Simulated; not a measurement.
# Gaps and decay in KF/AgCl stacks, part 2 of 4

Aim: gap, minibands and decay constants of KF/AgCl superlattices of several periods. The crystals are KF rock salt(001) and AgCl rock salt(001), on a common net of side 3.833 Å (+0.0 % and -3.4 % against typed lattice constants near PBE's). Layer spacings come from each crystal relaxed along the normal on that net, and the joins take the mean spacing. The stacks are then relaxed. The first steps treat the bulk crystals alone. r2SCAN has lattice constants of its own, so the true strain differs.

r2SCAN DFT, plane waves, PAW files (the session's first sound run).

So far, gap on path (eV): step 3 (band edges, strain 0.0001, crystal KF rock salt(001)) 6.71.

## Step 4: Relaxing along the normal, strain -0.0337, crystal AgCl rock salt(001)

System of this step: AgCl. It takes space group I4/mmm (No. 139, tetragonal). The conventional cell has a = 3.833 Å, b = 3.833 Å, c = 5.743 Å, α = 90.00°, β = 90.00°, γ = 90.00°. Cl has 6 Ag at 2.71 to 2.87 Å nearest. Ag has 6 Cl at 2.71 to 2.87 Å nearest. Farther neighbours and most contacts between anions are not listed.

The crystal is held to the common net and relaxed along the normal.

input.yaml reads:

```yaml
crystal:
  lattice:
    - [3.833, 0.0, 0.0]
    - [0.0, 3.833, 0.0]
    - [0.0, 0.0, 5.7425235908]
  atoms:
    - { symbol: Cl, position: [0.0, 0.0, 0.0] }
    - { symbol: Ag, position: [0.5, 0.5, 0.0] }
    - { symbol: Cl, position: [0.5, 0.5, 0.5] }
    - { symbol: Ag, position: [0.0, 0.0, 0.5] }
kpoints:
  mp_grid: { grid: [6, 6, 4] }
scf:
  occupations: { method: fixed }
  max_iter: 120
hamiltonian:
  xc: r2scan
output: {}
relax:
  f_tol: 0.01
  max_steps: 40
  cell: { fix: [a, b, angles] }
```

Run with:

```
$ dft run input.yaml --threads 4 --pin off --max-ram 10240MiB --backend cpu --events-out ev --progress --plain --runs-dir out
```

Numbers of over 12 decimals in the logs are rounded to 6 here.

Log:

```text
[...]
Crystal: 4 atoms, lattice volume = 84.369 Å³
Basis set: ecut = 500 eV, 2133 PW (Γ), exchange–correlation on 120×120×180 points (64 copies of the dense FFT grid, shifted against one another)
Bands: 32, of which v1, the nominal top of the filled ones, is band 26 counted from 1 (25 counted from 0)
Symmetry: 32 space group operations
[...]
k-points: 30 of 144
[...]
SCF iter   1: F=—  HF=-17377.469478 eV  |F-HF|=—  |Δ(HF+E_count)|=         —  Δρ=7.95e-3  dr2=3.88e-2  dr2_τ=1.07e-2  ethr=1.77e-3  ⟨swp⟩=4.8  Hψ=3092  notcnv=0  defer=116
[...]
SCF iter   6: F=-17377.472488 eV  HF=-17377.472488 eV  |F-HF|=1.85e-8  |Δ(HF+E_count)|=   2.83e-7  Δρ=1.05e-5  dr2=9.44e-8  dr2_τ=1.02e-8  ethr=1.92e-10  ⟨swp⟩=3.0  Hψ=3907  notcnv=0
SCF 1 converged in 6 iterations: F = -17377.472488 eV  dr2 = 9.44e-8
[...]
relax step   1: F+E_penalty+E_count = -17377.47248778 eV  Δ(F+E_penalty+E_count) = +0.000e0 eV  max|allowed force component| = 1.809e-28 eV/Å  Δτ_max = 0.0000 Å  P = +0.866 GPa  Ω = 84.369 Å³  fix = [a, b, alpha, beta, gamma]  reactions: a +1.518, b +1.518 GPa  (6 SCF iters, dr2 threshold 1.00e-7 eV, accepted)
Crystal: 4 atoms, lattice volume = 83.955 Å³
Basis set: ecut = 500 eV, 2125 PW (Γ), exchange–correlation on 120×120×180 points (64 copies of the dense FFT grid, shifted against one another)
[...]
SCF iter   5: F=-17377.473374 eV  HF=-17377.473373 eV  |F-HF|=1.41e-8  |Δ(HF+E_count)|=   1.41e-8  Δρ=7.07e-6  dr2=3.71e-8  dr2_τ=2.17e-9  ethr=7.69e-10  ⟨swp⟩=4.0  Hψ=3042  notcnv=0
SCF 2 converged in 5 iterations: F = -17377.473374 eV  dr2 = 3.71e-8
relax step   2: F+E_penalty+E_count = -17377.47337351 eV  Δ(F+E_penalty+E_count) = -8.857e-4 eV  max|allowed force component| = 1.740e-29 eV/Å  Δτ_max = 0.0000 Å  P = +1.084 GPa  Ω = 83.955 Å³  energy of the carried Pulay correction = +1.107e-4 eV  fix = [a, b, alpha, beta, gamma]  reactions: a +1.705, b +1.705 GPa  (5 SCF iters, dr2 threshold 4.00e-7 eV, accepted)
Crystal: 4 atoms, lattice volume = 83.720 Å³
Basis set: ecut = 500 eV, 2109 PW (Γ), exchange–correlation on 120×120×180 points (64 copies of the dense FFT grid, shifted against one another)
[...]
SCF iter   5: F=-17377.473548 eV  HF=-17377.473548 eV  |F-HF|=5.27e-9  |Δ(HF+E_count)|=   1.01e-8  Δρ=4.31e-6  dr2=1.31e-8  dr2_τ=8.05e-10  ethr=1.21e-10  ⟨swp⟩=4.0  Hψ=3061  notcnv=0
SCF 3 converged in 5 iterations: F = -17377.473548 eV  dr2 = 1.31e-8
relax step   3: F+E_penalty+E_count = -17377.47354798 eV  Δ(F+E_penalty+E_count) = -1.745e-4 eV  max|allowed force component| = 1.299e-29 eV/Å  Δτ_max = 0.0000 Å  P = +1.213 GPa  Ω = 83.720 Å³  energy of the carried Pulay correction = +1.739e-4 eV  fix = [a, b, alpha, beta, gamma]  reactions: a +1.815, b +1.815 GPa  (5 SCF iters, dr2 threshold 6.30e-8 eV, accepted)
[...]
SCF iter   5: F=-17377.473360 eV  HF=-17377.473360 eV  |F-HF|=0.00e0  |Δ(HF+E_count)|=  7.28e-11  Δρ=1.89e-7  dr2=2.39e-11  dr2_τ=8.15e-12  ethr=1.00e-12  ⟨swp⟩=4.4  Hψ=3155  notcnv=0
SCF 4 converged in 5 iterations: F = -17377.473360 eV  dr2 = 2.39e-11
relax step   4: F+E_penalty+E_count = -17377.47335976 eV  Δ(F+E_penalty+E_count) = +1.882e-4 eV  max|allowed force component| = 1.691e-29 eV/Å  Δτ_max = 0.0000 Å  P = +1.211 GPa  Ω = 83.720 Å³  fix = [a, b, alpha, beta, gamma]  reactions: a +1.814, b +1.814 GPa  stress off target by 5.12e-3 GPa on what of the cell is left free  SCF on the basis re-selected at this cell (its energy is not comparable with the rows above)  (5 SCF iters)
[...]
SCF converged after 5 iterations
Free energy (F): -17377.473360 eV
[...]
Internal energy: -17377.473360 eV  (E = F + TS)
E sigma→0 (E₀):  -17377.473360 eV
Fermi energy:    8.291801 eV
[...]
--- Stress (GPa, compression-positive) ---
        1.813875      -0.000000      -0.000000
       -0.000000       1.813875       0.000000
       -0.000000       0.000000       0.005124
  P = ⅓ Tr σ = 1.2110 GPa (12.110 kbar)
--- Relaxed structure (3 steps of the walk, 3 accepted, 1 SCFs on fresh bases) ---
[...]
cell:  # Å, volume = 83.7195 Å³
    - [3.833, 0, 0]
    - [0, 3.833, 0]
    - [0, 0, 5.698350]
  atoms:
    - { symbol: Cl, position: [0, 0, 0] }
    - { symbol: Ag, position: [0.5, 0.5, 0] }
    - { symbol: Cl, position: [0.5, 0.5, 0.5] }
    - { symbol: Ag, position: [0, 0, 0.5] }
```

Wall time 7.5 s (4 threads of Arm Neoverse V2, shared host); peak memory 0.59 GiB; 28 s of CPU time.

Relaxation path:

```csv
step,energy less that of the first step (eV),largest force component (eV/Å),pressure (GPa),volume (Å³)
1,0.0000,0.0000,0.87,84.37
2,-0.0009,0.0000,1.08,83.95
3,-0.0011,0.0000,1.21,83.72
4*,-0.0009,0.0000,1.21,83.72
```

Relaxation steps marked * repeat the geometry before them on a plane-wave basis chosen anew for their cell, so energy and pressure can jump there.

Forces are held to the 32 operations that the run works with; a distortion that breaks them can't arise in this run.

| conventional cell, symmetrised | before | after | change |
| --- | --- | --- | --- |
| a (Å) | 3.833 | 3.833 | +0.0 % |
| b (Å) | 3.833 | 3.833 | +0.0 % |
| c (Å) | 5.743 | 5.698 | -0.8 % |
| volume (Å³/atom) | 21.09 | 20.93 | -0.8 % |

The relaxed structure:

```xyz
4
Lattice="3.8330 0.0000 0.0000 0.0000 3.8330 0.0000 0.0000 0.0000 5.6983" Properties=species:S:1:pos:R:3 pbc="T T T"
Cl    0.0000    0.0000    0.0000
Ag    1.9165    1.9165    0.0000
Cl    1.9165    1.9165    2.8492
Ag    0.0000    0.0000    2.8492
```

This step gave:

| Quantity | Value |
| --- | --- |
| free energy | -17377.4734 eV |
| Fermi energy | 8.292 eV |
| pressure | 1.211 GPa |

## Step 5: Band edges, strain -0.0337, crystal AgCl rock salt(001)

The band edges of the next crystal.

Changes to input.yaml since step 4:

```diff
@@ -4,3 +4,3 @@
     - [0.0, 3.833, 0.0]
-    - [0.0, 0.0, 5.7425235908]
+    - [0.0, 0.0, 5.6983498732]
   atoms:
@@ -12,2 +12,3 @@
   mp_grid: { grid: [6, 6, 4] }
+  band_path: { path: [VBM, CBM], npoints: 24 }
 scf:
@@ -17,6 +18,7 @@
   xc: r2scan
-output: {}
-relax:
-  f_tol: 0.01
-  max_steps: 40
-  cell: { fix: [a, b, angles] }
+output:
+  eigenvalues: true
+checkpoint:
+  write: AgCl.run
+  compress: false
+  write_wavefunctions: false
```

Log:

```text
[...]
Crystal: 4 atoms, lattice volume = 83.720 Å³
Basis set: ecut = 500 eV, 2109 PW (Γ), exchange–correlation on 120×120×180 points (64 copies of the dense FFT grid, shifted against one another)
Bands: 32, of which v1, the nominal top of the filled ones, is band 26 counted from 1 (25 counted from 0)
Symmetry: 32 space group operations
[...]
k-points: 30 of 144
[...]
SCF iter   1: F=—  HF=-17377.470010 eV  |F-HF|=—  |Δ(HF+E_count)|=         —  Δρ=7.93e-3  dr2=3.83e-2  dr2_τ=1.07e-2  ethr=1.77e-3  ⟨swp⟩=4.9  Hψ=3116  notcnv=0  defer=116
[...]
SCF iter   6: F=-17377.473360 eV  HF=-17377.473360 eV  |F-HF|=1.73e-8  |Δ(HF+E_count)|=   2.53e-7  Δρ=1.03e-5  dr2=9.06e-8  dr2_τ=1.03e-8  ethr=1.92e-10  ⟨swp⟩=6.9  Hψ=4142  notcnv=0
SCF 1 converged in 6 iterations: F = -17377.473360 eV  dr2 = 9.06e-8
[...]
SCF converged after 6 iterations
Free energy (F): -17377.473360 eV
[...]
Internal energy: -17377.473360 eV  (E = F + TS)
E sigma→0 (E₀):  -17377.473360 eV
Fermi energy:    8.291780 eV
[...]
--- Band table (eV; the first three rows and the last of 30) ---
  k-point 0: bands = [... 22 lower, 5.7799, 6.0657, 6.0657, 6.1848, 9.6088, 11.1104, 16.6145, 17.1412, ... 2 higher]
  k-point 1: bands = [... 22 lower, 6.1282, 6.1282, 6.4762, 6.5232, 10.4470, 11.5309, 16.3938, 16.7925, ... 2 higher]
  k-point 2: bands = [... 22 lower, 6.1592, 6.1592, 6.7313, 6.7313, 11.8347, 11.8347, 15.9062, 15.9062, ... 2 higher]
  k-point 29: bands = [... 22 lower, 6.1554, 6.1554, 6.8157, 6.8157, 12.5776, 12.5776, 16.6124, 16.6124, ... 2 higher]
```

Wall time 7.4 s (4 threads); peak memory 0.54 GiB; 28 s of CPU time.

Numbers from this step:

```
gap on the k-mesh   : 1.317 eV
gap on path         : 1.317 eV, by band count; negative where bands overlap
edge places on path : 0, 0.9878 1/A along the path
```

Electronic bands along the path, in eV, zero at the Fermi level (highest filled level under fixed occupations); v1 is the highest filled band, c1 the lowest empty one:

| point | v4 | v3 | v2 | v1 | c1 | c2 | c3 | c4 |
| --- | --- | --- | --- | --- | --- | --- | --- | --- |
| VBM | -0.35 | -0.35 | 0.00 | 0.00 | 4.50 | 4.50 | 7.18 | 7.18 |
| halfway | -1.31 | -1.10 | -1.09 | -0.93 | 3.35 | 4.47 | 6.85 | 8.08 |
| CBM | -2.51 | -2.23 | -2.23 | -2.11 | 1.32 | 2.82 | 8.32 | 8.85 |

The searched edges give 1.32 eV, as on the mesh.

## Step 6: Relaxation, stack KF 4 / AgCl 4, atomic layers of each crystal 4×4

System of this step: KF (4) / AgCl (4). The cell holds 16 atoms: 4 F, 4 K, 4 Cl and 4 Ag. Its edges and angles: a = 3.833 Å, b = 3.833 Å, c = 21.958 Å, α = 90.0°, β = 90.0°, γ = 90.0°. Regions: 0: KF, 8 atoms (4 F and 4 K); 1: AgCl, 8 atoms (4 Cl and 4 Ag). The structure's axis is c.

The stack is relaxed at a fixed cell, since the spacings at the joins were only estimated. The total length stays as laid.

input.yaml reads:

```yaml
crystal:
  lattice:
    - [3.833, 0.0, 0.0]
    - [0.0, 3.833, 0.0]
    - [0.0, 0.0, 21.9582779754]
  atoms:
    - { symbol: F, position: [0.0, 0.0, 0.0] }
    - { symbol: K, position: [0.5, 0.5, 0.0] }
    - { symbol: F, position: [0.5, 0.5, 0.1202459756] }
    - { symbol: K, position: [0.0, 0.0, 0.1202459756] }
    - { symbol: F, position: [0.0, 0.0, 0.2404919512] }
    - { symbol: K, position: [0.5, 0.5, 0.2404919512] }
    - { symbol: F, position: [0.5, 0.5, 0.3607379267] }
    - { symbol: K, position: [0.0, 0.0, 0.3607379267] }
    - { symbol: Cl, position: [0.0, 0.0, 0.4857379267] }
    - { symbol: Ag, position: [0.5, 0.5, 0.4857379267] }
    - { symbol: Cl, position: [0.5, 0.5, 0.6154919512] }
    - { symbol: Ag, position: [0.0, 0.0, 0.6154919512] }
    - { symbol: Cl, position: [0.0, 0.0, 0.7452459756] }
    - { symbol: Ag, position: [0.5, 0.5, 0.7452459756] }
    - { symbol: Cl, position: [0.5, 0.5, 0.875] }
    - { symbol: Ag, position: [0.0, 0.0, 0.875] }
kpoints:
  mp_grid: { grid: [6, 6, 2] }
scf:
  occupations: { method: fixed }
  max_iter: 120
hamiltonian:
  xc: r2scan
output:
  eigenvalues: false
  forces: true
relax:
  f_tol: 0.02
  max_steps: 40
```

Log:

```text
settings of this run that can trade accuracy for cost: output.eigenvalues: false. Do not mix this run's numbers with those of runs without the same settings; the input reference describes each key
[...]
Crystal: 16 atoms, lattice volume = 322.609 Å³
Basis set: ecut = 500 eV, 8105 PW (Γ), exchange–correlation on 120×120×648 points (64 copies of the dense FFT grid, shifted against one another)
Bands: 101, of which v1, the nominal top of the filled ones, is band 84 counted from 1 (83 counted from 0)
Symmetry: 16 space group operations
[...]
k-points: 20 of 72
[...]
SCF iter   1: F=—  HF=-44175.050418 eV  |F-HF|=—  |Δ(HF+E_count)|=         —  Δρ=7.60e-3  dr2=1.56e-1  dr2_τ=1.25e-1  ethr=1.77e-3  ⟨swp⟩=4.8  Hψ=6076  notcnv=0  defer=297
[...]
SCF iter   6: F=-44175.204228 eV  HF=-44175.204227 eV  |F-HF|=9.69e-7  |Δ(HF+E_count)|=   2.18e-6  Δρ=2.86e-5  dr2=2.04e-6  dr2_τ=2.91e-7  ethr=5.95e-9  ⟨swp⟩=4.0  Hψ=6323  notcnv=0
SCF 1 converged in 6 iterations: F = -44175.204228 eV  dr2 = 2.04e-6
[...]
relax step   1: F+E_penalty+E_count = -44175.20422776 eV  Δ(F+E_penalty+E_count) = +0.000e0 eV  max|allowed force component| = 8.830e-1 eV/Å  Δτ_max = 0.0000 Å  (6 SCF iters, dr2 threshold 1.00e-5 eV, accepted)
[...]
SCF iter   7: F=-44175.263127 eV  HF=-44175.263127 eV  |F-HF|=1.76e-7  |Δ(HF+E_count)|=   1.16e-5  Δρ=3.09e-5  dr2=3.32e-6  dr2_τ=2.92e-7  ethr=2.55e-8  ⟨swp⟩=3.6  Hψ=5170  notcnv=0
SCF 2 converged in 7 iterations: F = -44175.263127 eV  dr2 = 3.32e-6
relax step   2: F+E_penalty+E_count = -44175.26312734 eV  Δ(F+E_penalty+E_count) = -5.890e-2 eV  max|allowed force component| = 7.097e-1 eV/Å  Δτ_max = 0.1958 Å  (7 SCF iters, dr2 threshold 4.87e-5 eV, accepted)
[...]
SCF iter   7: F=-44175.350105 eV  HF=-44175.350105 eV  |F-HF|=2.24e-7  |Δ(HF+E_count)|=   1.29e-5  Δρ=3.26e-5  dr2=2.89e-6  dr2_τ=2.70e-7  ethr=1.87e-8  ⟨swp⟩=3.6  Hψ=5647  notcnv=0
SCF 3 converged in 7 iterations: F = -44175.350105 eV  dr2 = 2.89e-6
relax step   3: F+E_penalty+E_count = -44175.35010478 eV  Δ(F+E_penalty+E_count) = -8.698e-2 eV  max|allowed force component| = 3.934e-1 eV/Å  Δτ_max = 0.1667 Å  (7 SCF iters, dr2 threshold 3.15e-5 eV, accepted)
[...]
relax step   4: F+E_penalty+E_count = -44175.39439824 eV  Δ(F+E_penalty+E_count) = -4.429e-2 eV  max|allowed force component| = 2.161e-2 eV/Å  Δτ_max = 0.0662 Å  (6 SCF iters, dr2 threshold 4.75e-5 eV, accepted)
[...]
relax step   5: F+E_penalty+E_count = -44175.39439947 eV  Δ(F+E_penalty+E_count) = -1.231e-6 eV  max|allowed force component| = 2.137e-2 eV/Å  Δτ_max = 0.0000 Å  (4 SCF iters, accepted)
SCF iter   1: F=—  HF=-44175.372634 eV  |F-HF|=—  |Δ(HF+E_count)|=         —  Δρ=8.38e-4  dr2=3.81e-3  dr2_τ=4.68e-2  ethr=2.10e-5  ⟨swp⟩=3.8  Hψ=4318  notcnv=0  defer=300
[...]
SCF iter   7: F=-44175.395007 eV  HF=-44175.395007 eV  |F-HF|=5.01e-9  |Δ(HF+E_count)|=   1.98e-8  Δρ=1.89e-6  dr2=8.26e-9  dr2_τ=7.96e-10  ethr=5.95e-11  ⟨swp⟩=4.0  Hψ=6074  notcnv=0
SCF 6 converged in 7 iterations: F = -44175.395007 eV  dr2 = 8.26e-9
relax step   6: F+E_penalty+E_count = -44175.39500735 eV  Δ(F+E_penalty+E_count) = -6.079e-4 eV  max|allowed force component| = 7.322e-3 eV/Å  Δτ_max = 0.0111 Å  (7 SCF iters, accepted)
[...]
SCF iter   2: F=-44175.395007 eV  HF=-44175.395007 eV  |F-HF|=4.37e-11  |Δ(HF+E_count)|=   1.16e-9  Δρ=4.65e-7  dr2=1.01e-9  dr2_τ=1.34e-10  ethr=4.92e-12  ⟨swp⟩=3.0  Hψ=4984  notcnv=0
SCF 7 converged in 2 iterations: F = -44175.395007 eV  dr2 = 1.01e-9
SCF converged after 2 iterations
Free energy (F): -44175.395007 eV
[...]
Internal energy: -44175.395007 eV  (E = F + TS)
E sigma→0 (E₀):  -44175.395007 eV
Fermi energy:    6.253921 eV
[...]
--- Forces (eV/Å), atoms counted from 1 ---
  atom   1  F      0.00000000     0.00000000     0.00340628
  atom   2  K      0.00000000     0.00000000     0.00076077
  atom   3  F      0.00000000     0.00000000     0.00040680
  atom   4  K      0.00000000     0.00000000     0.00324878
  atom   5  F      0.00000000     0.00000000    -0.00040680
  atom   6  K      0.00000000     0.00000000    -0.00324878
  atom   7  F      0.00000000     0.00000000    -0.00340628
  atom   8  K      0.00000000     0.00000000    -0.00076077
  atom   9  Cl     0.00000000     0.00000000     0.00232440
  atom  10  Ag     0.00000000     0.00000000     0.00734196
  atom  11  Cl     0.00000000     0.00000000     0.00068985
  atom  12  Ag     0.00000000     0.00000000    -0.00031056
  atom  13  Cl     0.00000000     0.00000000    -0.00068985
  atom  14  Ag     0.00000000     0.00000000     0.00031056
  atom  15  Cl     0.00000000     0.00000000    -0.00232440
  atom  16  Ag     0.00000000     0.00000000    -0.00734196
  max |Σ_I F_I| component: 8.67e-19 eV/Å
--- Relaxed structure (6 steps of the walk, 6 accepted, 0 SCFs on fresh bases) ---
  F+E_penalty+E_count = -44175.39500735 eV   max|allowed force component| = 7.322e-3 eV/Å
  atoms:
    - { symbol: F, position: [0, 0, -3.916891865525829e-5] }
    - { symbol: K, position: [0.5, 0.5, 0.00345881] }
    - { symbol: F, position: [0.5, 0.5, 0.121731] }
    - { symbol: K, position: [0, 0, 0.120212] }
    - { symbol: F, position: [0, 0, 0.239007] }
    - { symbol: K, position: [0.5, 0.5, 0.240526] }
    - { symbol: F, position: [0.5, 0.5, 0.360777] }
    - { symbol: K, position: [0, 0, 0.357279] }
    - { symbol: Cl, position: [0, 0, 0.491834] }
    - { symbol: Ag, position: [0.5, 0.5, 0.481319] }
    - { symbol: Cl, position: [0.5, 0.5, 0.613841] }
    - { symbol: Ag, position: [0, 0, 0.620248] }
    - { symbol: Cl, position: [0, 0, 0.746897] }
    - { symbol: Ag, position: [0.5, 0.5, 0.740490] }
    - { symbol: Cl, position: [0.5, 0.5, 0.868904] }
    - { symbol: Ag, position: [0, 0, 0.879419] }
[...]
```

Run time: 80 s. Hardware: 4 threads; peak memory 1.9 GiB.

The steps of the relaxation:

```
step  energy less that of the first step (eV)  largest force component (eV/Å)
   1                                   0.0000                          0.8830
   2                                  -0.0589                          0.7097
   3                                  -0.1459                          0.3934
   4                                  -0.1902                          0.0216
   5                                  -0.1902                          0.0214
   6                                  -0.1908                          0.0073
```

The run keeps the 16 symmetry operations that it works with, so distortions that break them were not tested.

The atoms that moved most (Å):

```
atom     dx     dy      dz  length
 Cl9  0.000  0.000   0.134   0.134
Cl15  0.000  0.000  -0.134   0.134
Ag14  0.000  0.000  -0.104   0.104
Ag12  0.000  0.000   0.104   0.104
Ag16  0.000  0.000   0.097   0.097
Ag10  0.000  0.000  -0.097   0.097
  K2  0.000  0.000   0.076   0.076
  K8  0.000  0.000  -0.076   0.076
```

This step gave:

| Quantity | Value |
| --- | --- |
| free energy | -44175.3950 eV |
| Fermi energy | 6.254 eV |

The largest force component on a free atom ends at 0.0073 eV/Å.

(Continued in part 3 of 4.)

[Logs are printed without paths, hosts, clocks, repeated set-up lines and the standing remarks that a program may print on its own settings, such as how far it seeks lower states.]

[Hosts, paths, dates, database ids (printed as entryN), source tags and the programs' standing remarks are cut or masked in the printed files.]
